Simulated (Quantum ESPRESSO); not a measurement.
## Electric field gradients in K2LiInF6

```
CELL_PARAMETERS angstrom
      0.00000     4.19872     4.19872
      4.19872     0.00000     4.19872
      4.19872     4.19872     0.00000
ATOMIC_POSITIONS crystal
  K  0.75000 0.75000 0.75000
  K  0.25000 0.25000 0.25000
  Li 0.50000 0.50000 0.50000
  In 0.00000 0.00000 0.00000
  F  0.74938 0.25062 0.25062
  F  0.25062 0.74938 0.74938
  F  0.25062 0.74938 0.25062
  F  0.74938 0.25062 0.74938
  F  0.25062 0.25062 0.74938
  F  0.74938 0.74938 0.25062
```
Geometry: a computed entry of the Materials Project; it was not checked against measured cells. It is K2LiInF6 in Fm-3m; whether this form has been observed was not checked. Stability against distortions was not tested.

Principal values are ordered |Vxx| ≤ |Vyy| ≤ |Vzz|, η = (Vxx − Vyy)/Vzz, and C_Q = eQVzz/h is given by its size. Cores are frozen. Against all-electron runs on small test molecules, this scheme's |Vzz| missed by −6 to +4 % (−29 % in KF) on F.

Quadrupole moments taken as inputs (sizes, barn, from the tables of PySCF and pymatgen): ³⁹K 0.0585, ⁷Li 0.0401, ¹¹⁵In 0.77.

### Question
What do the calculations give at each independent site (field gradients by a PBE PAW density (pw.x of a modified build of Quantum ESPRESSO, JTH datasets) with the all-electron reconstruction of Petrilli and co-workers, 22.5 Ha, k-mesh 5×5×5 through Γ)?

### Answer
```csv
site,site symmetry,Vzz (a.u.),η_Q,∣C_Q∣ (MHz)
"K (atoms 1, 2)",-43m,0,–,0 (³⁹K)
Li (atom 3),m-3m,0,–,0 (⁷Li)
In (atom 4),m-3m,0,–,0 (¹¹⁵In)
"F (atoms 5, 6, 7, 8, 9, 10)",4mm,0.873,0.00,–
```
